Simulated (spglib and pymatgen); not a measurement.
```cif
data_B6Rh14
_chemical_formula_sum 'B6 Rh14'
_space_group_name_H-M_alt 'P63mc'
_space_group_IT_number 186
_space_group_name_Hall 'P 6c -2c'
_cell_length_a 7.45936
_cell_length_b 7.45936
_cell_length_c 4.82698
_cell_angle_alpha 90.000
_cell_angle_beta 90.000
_cell_angle_gamma 120.000
loop_
_atom_site_label
_atom_site_type_symbol
_atom_site_symmetry_multiplicity
_atom_site_Wyckoff_symbol
_atom_site_fract_x
_atom_site_fract_y
_atom_site_fract_z
_atom_site_occupancy
B1 B 6 c 0.37776 0.18888 0.33353 1
Rh1 Rh 2 b 0.33333 0.66667 0.07746 1
Rh2 Rh 6 c 0.12267 0.24535 0.22635 1
Rh3 Rh 6 c 0.54401 0.08802 0.08480 1
```

**Question.** Which lines does a powder of this crystal give with Cu Kα radiation (λ = 1.54184 Å)?

**Answer.** Simulated powder pattern, Cu Kα, λ = 1.54184 Å (kinematic, ideal powder, no thermal factors, no anomalous dispersion; the 30 strongest lines at most, above 1 %, up to 2θ = 90°):

```csv
2θ (°),d (Å),I/Imax (%),hkl
27.62,3.230,2.2,(2 0 -2 0)
33.38,2.684,16,(2 0 -2 1)
36.81,2.442,26,(2 1 -3 0)
37.26,2.413,17,(0002)
39.87,2.261,26,(1 0 -1 2)
41.44,2.179,100,(2 1 -3 1)
41.96,2.153,7.5,(3 0 -3 0)
44.73,2.026,2.6,(1 1 -2 2)
46.16,1.967,14,(3 0 -3 1)
47.00,1.933,13,(2 0 -2 2)
48.84,1.865,9.7,(2 2 -4 0)
53.38,1.716,7.8,(2 1 -3 2)
54.64,1.680,3.5,(3 1 -4 1)
57.34,1.607,3.4,(3 0 -3 2)
60.45,1.532,5.1,(4 0 -4 1)
62.99,1.476,3.1,(2 2 -4 2)
64.73,1.440,7.3,(2 0 -2 3)
65.93,1.417,2.4,(3 2 -5 1)
70.03,1.344,2.8,(2 1 -3 3)
73.27,1.292,3.2,(5 0 -5 0)
73.47,1.289,16,(3 0 -3 3)
75.24,1.263,13,(3 2 -5 2)
76.30,1.248,15,(5 0 -5 1)
76.65,1.243,12,(3 3 -6 0)
80.18,1.197,2.5,(3 1 -4 3)
81.07,1.186,4.7,(1 0 -1 4)
85.19,1.139,2.2,(5 0 -5 2)
86.00,1.130,2.9,(2 0 -2 4)
86.21,1.128,1.3,(5 1 -6 1)
88.46,1.105,6.7,(3 3 -6 2)
```

The structure is the DFT-relaxed one (GGA, GGA+U or r2SCAN) of Materials Project entry mp-1106065. (spglib and pymatgen; tolerance 0.01 Å.)
